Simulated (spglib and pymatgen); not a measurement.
Cs₂EuCl₅ in Pnma

Space group Pnma (No. 62); a = 9.579 Å, b = 7.667 Å, c = 15.415 Å, α = β = γ = 90.00°

```
atom  site  symmetry       x       y       z
----  ----  --------  ------  ------  ------
Cs      4c       .m.  0.1647  0.2500  0.5784
Cs      4c       .m.  0.4710  0.2500  0.2901
Eu      4c       .m.  0.1823  0.2500  0.9333
Cl      4c       .m.  0.0270  0.2500  0.7911
Cl      8d         1  0.1591  0.0111  0.3774
Cl      4c       .m.  0.2952  0.2500  0.0927
Cl      4a        -1  0.0000  0.0000  0.0000
```

Question: How many optical modes are there at Γ, of which symmetry, and which show in IR and Raman spectra?

Answer: Point group mmm, 32 atoms in the primitive cell, 96 modes. Γ = 13Ag + 8B1g + 13B2g + 8B3g + 11Au + 16B1u + 11B2u + 16B3u. Acoustic: B1u + B2u + B3u. IR active: 15B1u + 10B2u + 15B3u. Raman active: 13Ag + 8B1g + 13B2g + 8B3g. Silent: 11Au. (Labels as in phonopy's character tables, standard setting.)

Question: Which tensor components does the point group allow?

Answer: Point group: mmm
Centre of inversion: yes
Chiral (Sohncke) group: no
Spontaneous polarisation: forbidden
Dielectric tensor: 3 independent; non-zero ε11, ε22, ε33
Piezoelectric tensor: all zero
Elastic tensor: 9 independent; non-zero C11, C12, C13, C22, C23, C33, C44, C55, C66

(Cartesian frame: a along x, b in the xy plane; Voigt indices.)

Coordinates from mp-1214346 of the Materials Project (computed, not measured). Analysis: spglib and pymatgen, 0.01 Å.
